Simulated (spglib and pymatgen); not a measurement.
```cif
data_C2B2Cl6La6
_chemical_formula_sum 'La6 B2 C2 Cl6'
_space_group_name_H-M_alt 'P21/m'
_space_group_IT_number 11
_space_group_name_Hall '-P 2yb'
_cell_length_a 8.35333
_cell_length_b 3.77273
_cell_length_c 11.37175
_cell_angle_alpha 90.000
_cell_angle_beta 100.837
_cell_angle_gamma 90.000
loop_
_space_group_symop_operation_xyz
  'x, y, z'
  '-x, -y, -z'
  '-x, y+1/2, -z'
  'x, -y+1/2, z'
loop_
_atom_site_label
_atom_site_type_symbol
_atom_site_symmetry_multiplicity
_atom_site_Wyckoff_symbol
_atom_site_fract_x
_atom_site_fract_y
_atom_site_fract_z
_atom_site_occupancy
La1 La 2 e 0.79175 0.25000 0.11173 1
La2 La 2 e 0.39292 0.25000 0.18677 1
La3 La 2 e 0.28620 0.25000 0.60252 1
B1 B 2 e 0.53475 0.75000 0.04143 1
C1 C 2 e 0.39332 0.25000 0.81892 1
Cl1 Cl 2 e 0.64391 0.25000 0.59510 1
Cl2 Cl 2 e 0.09412 0.75000 0.12406 1
Cl3 Cl 2 e 0.03217 0.75000 0.63605 1
```

Task: How many optical modes are there at Γ, of which symmetry, and which show in IR and Raman spectra?

Result: Point group 2/m, 16 atoms in the primitive cell, 48 modes. Γ = 16Ag + 8Bg + 8Au + 16Bu. Acoustic: Au + 2Bu. IR active: 7Au + 14Bu. Raman active: 16Ag + 8Bg. Silent: none. (Labels as in phonopy's character tables, standard setting.)

Task: Can this crystal be polar, piezoelectric or chiral, and how many independent tensor components has it?

Result: 
* **Point group**: 2/m
* **Centre of inversion**: yes
* **Chiral (Sohncke) group**: no
* **Spontaneous polarisation**: forbidden
* **Dielectric tensor**: 4 independent; non-zero ε11, ε22, ε33, ε13
* **Piezoelectric tensor**: all zero
* **Elastic tensor**: 13 independent; non-zero C11, C12, C13, C15, C22, C23, C25, C33, C35, C44, C46, C55, C66

(Cartesian frame: b along y, a along x; Voigt indices.)

The structure is the DFT-relaxed one (GGA, GGA+U or r2SCAN) of Materials Project entry mp-571135. Worked out with spglib and pymatgen to 0.01 Å.
